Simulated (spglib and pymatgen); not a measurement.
Space group P6₃/mmc (No. 194); a = b = 4.802 Å, c = 7.681 Å, α = β = 90.00°, γ = 120.00°

```json
[
 {"atom": "Nb", "site": "4f", "symmetry": "3m.", "x": "0.3333", "y": "0.6667", "z": "0.0637"},
 {"atom": "Fe", "site": "2a", "symmetry": "-3m.", "x": "0.0000", "y": "0.0000", "z": "0.0000"},
 {"atom": "Co", "site": "6h", "symmetry": "mm2", "x": "0.3385", "y": "0.1693", "z": "0.2500"}
]
```

In the conventional cell, repeated periodically, the Nb atom at (0.3333, 0.6667, 0.0637) of the first cell is replaced by Sc; no atom relaxes.

Problem. Which space group has the crystal after this change?

Solution. Trigonal, point group 3m (order 6, from 24), Pearson symbol hP12. (No energy is implied.) Sites in one of the equivalent settings:

Space group P3m1 (No. 156); a = 4.8020 Å, b = 4.8020 Å, c = 7.6806 Å, α = 90.00°, β = 90.00°, γ = 120.00°

```
atom  site  symmetry       x       y       z
----  ----  --------  ------  ------  ------
Nb      1c       3m.  0.6667  0.3333  0.9363
Sc      1b       3m.  0.3333  0.6667  0.0637
Nb      1b       3m.  0.3333  0.6667  0.4363
Nb      1c       3m.  0.6667  0.3333  0.5637
Fe      1a       3m.  0.0000  0.0000  0.0000
Fe      1a       3m.  0.0000  0.0000  0.5000
Co      3d       .m.  0.1693  0.3385  0.7500
Co      3d       .m.  0.3385  0.1693  0.2500
```

The structure is the DFT-relaxed one (GGA, GGA+U or r2SCAN) of Materials Project entry mp-1220766. Analysis: spglib and pymatgen, 0.01 Å.
